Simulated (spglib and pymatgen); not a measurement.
Here is the system:

```xyz
8
Lattice="2.5846 -4.4742 0.0000 2.5846 4.4742 0.0000 -1.6380 0.0000 4.8021" Properties=species:S:1:pos:R:3 pbc="T T T"
Te     2.5846     2.9847     0.0000
Te     2.5846    -2.9847     0.0000
O     -0.0318     1.6947     3.7256
O      3.5629    -1.6947     1.0764
O      3.5629     1.6947     1.0764
O     -0.0318    -1.6947     3.7256
O      0.6191     0.0000     1.0835
O      2.9121     0.0000     3.7185
```

Question: Find the space group, the conventional cell and the occupied Wyckoff positions.

Answer: Monoclinic, point group 2/m, Pearson symbol mS16; the primitive cell holds 8 atoms. Sites, in one of the equivalent choices of origin:

Space group C2/m (No. 12); a = 5.1692 Å, b = 8.9484 Å, c = 5.0737 Å, α = γ = 90.00°, β = 108.83°

| atom | site | symmetry | x | y | z |
|---|---|---|---|---|---|
| Te | 4g | 2 | 0.0000 | 0.1664 | 0.0000 |
| O | 8j | 1 | 0.2603 | 0.3106 | 0.2242 |
| O | 4i | m | 0.1913 | 0.0000 | 0.2256 |

The structure is the DFT-relaxed one (GGA, GGA+U or r2SCAN) of Materials Project entry mp-1101301. By spglib and pymatgen, symprec 0.01 Å.
